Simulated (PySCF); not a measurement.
Gas-phase reaction: 3 SiH3F + SiHF3 → 4 SiH2F + 2 HF

Method: PySCF energies (xtb for GFN2) plus ideal-gas RRHO corrections (1 bar). † marks an energy on the PBE0/def2-TZVP geometry and frequencies; other levels use their own. CCSD(T) freezes the core. Open shells (unrestricted): SiH2F (multiplicity 2); the rest are closed-shell singlets. GFN2 has no spin-polarisation term. SiH2F: computed as isolated molecules; such fragments, hydroxides, amides, oligomers or adducts are transient or little studied in the gas. CCSD(T) isn't extrapolated to the basis-set limit; its ΔH°(298 K) is 961.8 kJ in def2-SVP and 992.0 kJ in def2-TZVPP. The harmonic model lacks anharmonicity and excited electronic states, which grow with temperature; levels with a mode under 35 cm⁻¹ are left out.

ΔH° and ΔS° at 298 K: BLYP/def2-TZVP† 933 kJ, 354 J/K; CCSD(T)/def2-SVP† 962 kJ, 354 J/K; GFN2-xTB 1156 kJ, 346 J/K; PBE/def2-SVP 937 kJ, 352 J/K; PBE/def2-TZVP† 921 kJ, 354 J/K.

Problem. With the heat capacities included, give log10 K (1 bar) at 500, 600, 1200, 1800, 2500 K from BLYP/def2-TZVP†, CCSD(T)/def2-SVP†, GFN2-xTB, PBE/def2-SVP, PBE/def2-TZVP†.

Solution. 
```csv
T (K),BLYP/def2-TZVP†,CCSD(T)/def2-SVP†,GFN2-xTB,PBE/def2-SVP,PBE/def2-TZVP†
500,-78.8,-81.9,-102.6,-79.4,-77.6
600,-62.5,-65.1,-82.5,-63.0,-61.5
1200,-21.9,-23.2,-32.3,-22.2,-21.4
1800,-8.6,-9.4,-15.7,-8.8,-8.3
2500,-1.3,-1.9,-6.6,-1.5,-1.0
```
